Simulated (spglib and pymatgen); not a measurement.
## SmMoO4F structure problem

```cif
data_F4Mo4O16Sm4
_chemical_formula_sum 'Sm4 Mo4 O16 F4'
_space_group_name_H-M_alt 'P21/c'
_space_group_IT_number 14
_space_group_name_Hall '-P 2ybc'
_cell_length_a 5.35259
_cell_length_b 12.64377
_cell_length_c 6.86825
_cell_angle_alpha 90.000
_cell_angle_beta 112.760
_cell_angle_gamma 90.000
loop_
_atom_site_label
_atom_site_type_symbol
_atom_site_symmetry_multiplicity
_atom_site_Wyckoff_symbol
_atom_site_fract_x
_atom_site_fract_y
_atom_site_fract_z
_atom_site_occupancy
Sm1 Sm 4 e 0.36173 0.05269 0.20040 1
Mo1 Mo 4 e 0.07751 0.35729 0.13001 1
O1 O 4 e 0.30497 0.43380 0.04008 1
O2 O 4 e 0.19255 0.22598 0.20586 1
O3 O 4 e 0.23394 0.65272 0.08727 1
O4 O 4 e 0.00789 0.43069 0.33486 1
F1 F 4 e 0.44833 0.90236 0.03468 1
```

### Question
Compute the powder pattern for Cu Kα radiation (λ = 1.54184 Å).

### Answer
Simulated powder pattern, Cu Kα, λ = 1.54184 Å (kinematic, ideal powder, no thermal factors, no anomalous dispersion; the 30 strongest lines at most, above 1 %, up to 2θ = 90°):

```tsv
2θ (°)	d (Å)	I/Imax (%)	hkl
14.01	6.322	92	(020)
19.30	4.598	53	(110)
22.86	3.890	58	(120)
22.89	3.885	70	(-1 2 1)
25.38	3.509	36	(031)
26.94	3.310	64	(-1 0 2)
27.78	3.211	72	(111)
27.84	3.205	40	(130)
27.86	3.202	100	(-1 3 1)+(-1 1 2)
28.18	3.167	20	(002)
29.07	3.072	27	(012)
30.41	2.939	50	(121)
30.48	2.932	21	(-1 2 2)
31.64	2.828	44	(041)
33.67	2.662	16	(140)
33.69	2.660	18	(-1 4 1)
34.25	2.618	53	(-2 1 1)
40.06	2.251	16	(150)+(-1 1 3)
44.85	2.021	29	(211)
45.36	2.000	32	(061)
46.64	1.948	16	(221)
46.77	1.942	28	(-2 2 3)
49.17	1.853	30	(-1 4 3)
51.76	1.766	31	(250)+(-3 0 2)
51.82	1.764	28	(-2 5 2)
53.93	1.700	20	(113)
53.99	1.698	29	(152)
56.53	1.628	15	(-3 1 3)
59.66	1.550	18	(-1 6 3)
75.29	1.262	17	(-3 5 4)+(-3 1 5)
```

The structure is the DFT-relaxed one (GGA, GGA+U or r2SCAN) of Materials Project entry mp-558638. (spglib and pymatgen; tolerance 0.01 Å.)
